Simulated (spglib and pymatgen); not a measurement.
Space group I4/mmm (No. 139); a = b = 4.185 Å, c = 12.329 Å, α = β = γ = 90.00°

```tsv
atom	site	symmetry	x	y	z
Ba	2a	4/mmm	0.0000	0.0000	0.0000
Ge	4e	4mm	0.0000	0.0000	0.3505
Rh	4d	-4m2	0.0000	0.5000	0.2500
```

Problem. List the spots of the zero-order Laue zone for the beam along [001].

Solution. one of each Friedel pair, out to 0.96 1/Å (kinematic intensities, thin crystal, no double diffraction; above 0.5 % of the strongest):

```tsv
hkl	g (1/Å)	d (Å)	I (%)
110	0.338	2.959	4.9
1 -1 0	0.338	2.959	4.9
200	0.478	2.092	100
020	0.478	2.092	100
220	0.676	1.480	51
2 -2 0	0.676	1.480	51
310	0.756	1.323	0.6
3 -1 0	0.756	1.323	0.6
130	0.756	1.323	0.6
1 -3 0	0.756	1.323	0.6
400	0.956	1.046	22
040	0.956	1.046	22
```

Coordinates from mp-10698 of the Materials Project (computed, not measured). By spglib and pymatgen, symprec 0.01 Å.
